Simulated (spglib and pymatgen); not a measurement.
**PdPt3: a form to analyse**

A powder of PdPt3 is tetragonal.

Simulated powder pattern, Cu Kα, λ = 1.54184 Å (kinematic, ideal powder, no thermal factors, no anomalous dispersion; the 18 strongest lines at most, above 1 %, up to 2θ = 90°):

```json
[
 {"2θ (°)": "22.71", "I/Imax (%)": "1.5"},
 {"2θ (°)": "25.28", "I/Imax (%)": "4.5"},
 {"2θ (°)": "32.10", "I/Imax (%)": "1.3"},
 {"2θ (°)": "39.68", "I/Imax (%)": "100"},
 {"2θ (°)": "41.48", "I/Imax (%)": "1.4"},
 {"2θ (°)": "46.03", "I/Imax (%)": "33"},
 {"2θ (°)": "46.38", "I/Imax (%)": "16"},
 {"2θ (°)": "53.24", "I/Imax (%)": "1.4"},
 {"2θ (°)": "67.13", "I/Imax (%)": "11"},
 {"2θ (°)": "67.40", "I/Imax (%)": "21"},
 {"2θ (°)": "80.89", "I/Imax (%)": "26"},
 {"2θ (°)": "81.40", "I/Imax (%)": "13"},
 {"2θ (°)": "85.49", "I/Imax (%)": "12"}
]
```

### Question
Assign Miller indices and find the cell.

### Answer
Centring I, a = b = 3.944 Å, c = 7.831 Å, α = β = γ = 90.00°. Lines: 22.71° (002), 25.28° (101), 32.10° (110), 39.68° (112), 41.48° (103), 46.03° (200), 46.38° (004), 53.24° (211), 67.13° (220), 67.40° (204), 80.89° (312), 81.40° (116), 85.49° (224). The structure behind the pattern has space group I4/mmm (No. 139); the lines alone need not fix it.

Structure: Materials Project mp-1186450, relaxed with DFT. (spglib and pymatgen; tolerance 0.01 Å.)
